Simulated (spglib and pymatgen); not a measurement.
# CsAgCl3 structure problem

CsAgCl₃: tetragonal, a = 7.2631 Å, b = 7.2631 Å, c = 10.5663 Å, α = 90.00°, β = 90.00°, γ = 90.00°.

### Question
Compute d for (111) and (201) and their interplanar angle.

### Answer
d(111) = 4.619 Å, d(201) = 3.434 Å, angle between normals 42.0°; both lie in the zone [1 1 -2].

### Question
Give the spacings of the planes (323) and (3 -1 -1) and the angle between them.

### Answer
d(323) = 1.749 Å, d(3 -1 -1) = 2.244 Å, angle between normals 65.5°; both lie in the zone [1 12 -9].

### Question
Give the spacings of the planes (1 -1 0) and (-1 -2 3) and the angle between them.

### Answer
d(1 -1 0) = 5.136 Å, d(-1 -2 3) = 2.388 Å, angle between normals 76.6°; both lie in the zone [-1 -1 -1].

Structure: Materials Project mp-28610, relaxed with DFT. Worked out with spglib and pymatgen to 0.01 Å.
